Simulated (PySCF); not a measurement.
Gas-phase reaction: SiH₃ + 2 CH₂Cl₂ → SiHCl₂ + 2 CH₃Cl

Computed with PySCF and rigid-rotor harmonic-oscillator thermochemistry at 1 bar. † marks an energy on the PBE0/def2-TZVP geometry and frequencies; other levels use their own. CCSD(T) freezes the core. Open shells (unrestricted): SiH₃ (multiplicity 2), SiHCl₂ (multiplicity 2); the rest are closed-shell singlets. B3LYP is the form with VWN-RPA correlation. SiHCl₂: computed as isolated molecules; such fragments, hydroxides, amides, oligomers or adducts are transient or little studied in the gas. CCSD(T) isn't extrapolated to the basis-set limit.

PBE/def2-SVP gives ΔH°(298 K) = -299 kJ.

**Question.** What do CCSD(T)/def2-SVP†, M06-2X/def2-TZVP†, B3LYP/def2-TZVP† give?

**Answer.** CCSD(T)/def2-SVP†: -300 kJ; M06-2X/def2-TZVP†: -325 kJ; B3LYP/def2-TZVP†: -319 kJ. For scale, ΔH°(298 K) is -299 kJ at this level, -320 kJ at ωB97M-V/def2-TZVP†, and runs from -332 to -264 kJ over the 20 levels computed († marks an energy on the PBE0/def2-TZVP geometry).
